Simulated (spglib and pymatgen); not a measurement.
Film: PrH2, Fm-3m (No. 225), a = b = c = 5.5534 Å, α = β = γ = 90.00°.

Substrate: GaN, P6₃mc (No. 186), a = b = 3.1889 Å, c = 5.1924 Å, α = β = 90.00°, γ = 120.00°; face (100).

Task: Find a small coincidence cell for low-index faces of PrH2 on GaN (100), and its misfit.

Result: Several could match; the one computed here: lattice matching after Zur and McGill, cells up to 250 Å², about 3 % in length and 1 % in angle, strain as put on the film; geometry alone, chemistry at the interface ignored.

```csv
film face,film meshes,substrate meshes,area (Å²),side 1 (Å),side 2 (Å),angle (°),strain 1 (%),strain 2 (%)
(001),11,10,165.6,12.19,14.12,74.2,-1.9,-0.3
(110),7,9,149.0,9.57,15.90,78.4,-0.5,-1.8
(111),none,–,–,–,–,–,–,–
(211),4,9,149.0,9.57,15.58,90.0,-0.5,-0.8
```

GaN: Structure: Materials Project mp-804, relaxed with DFT.

Coordinates from mp-24095 of the Materials Project (computed, not measured). Analysis: spglib and pymatgen, 0.01 Å.
